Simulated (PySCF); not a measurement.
Isomers of C3H4O. All species are isolated molecules in the gas phase. One relaxed conformer stands for each flexible species; it need not be the lowest. Strings in code marks are SMILES.

Quantity: electronic energy of isomers of C3H4O relative to `C=CC=O` (C–C–C–O torsion 180°), in eV.

Case: `C#COC`. Geometry of `C(OC)#C` (neutral, multiplicity 1, Å):

```xyz
8

C      2.0789     0.2069    -0.1791
C      1.0172    -0.2807     0.0934
O     -0.1149    -0.8322     0.3997
C     -1.2861    -0.0607     0.0528
H      3.0248     0.6247    -0.4136
H     -1.2677     0.8949     0.5775
H     -1.3152     0.1023    -1.0249
H     -2.1371    -0.6552     0.3722
```

Estimate the electronic energy of isomers of C3H4O relative to `C=CC=O` (C–C–C–O torsion 180°) that B3LYP-D3(BJ)/def2-TZVP (PySCF) returns for this input.

1.90 eV.
